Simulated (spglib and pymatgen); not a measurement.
```
Mn(SbSe2)2
1.0
    6.65402    -1.98899     0.00000
    6.65402     1.98899     0.00000
   -6.63360     0.00000    14.43529
Mn Sb Se
2 4 8
Direct
  0.00000   0.00000   0.00000
  0.00000   0.00000   0.50000
  0.64228   0.64228   0.37211
  0.35772   0.35772   0.62789
  0.23361   0.23361   0.87713
  0.76639   0.76639   0.12287
  0.01109   0.01109   0.67008
  0.98891   0.98891   0.32992
  0.65657   0.65657   0.54114
  0.34343   0.34343   0.45886
  0.60811   0.60811   0.95417
  0.39189   0.39189   0.04583
  0.83647   0.83647   0.82631
  0.16353   0.16353   0.17369
```

Problem. Compute the reciprocal basis b1, b2, b3 (a_i·b_j = 2π δ_ij).

Solution. rows in 1/Å:
```
 0.4721  -1.5795   0.2170
 0.4721   1.5795   0.2170
 0.0000   0.0000   0.4353
```

Zone volume 0.6492 Å⁻³.

Problem. How many irreducible k-points remain of a Γ-centred 9×9×3 mesh, with time reversal?

Solution. 70 of 243.

Coordinates from mp-1210700 of the Materials Project (computed, not measured). Analysis: spglib and pymatgen, 0.01 Å.
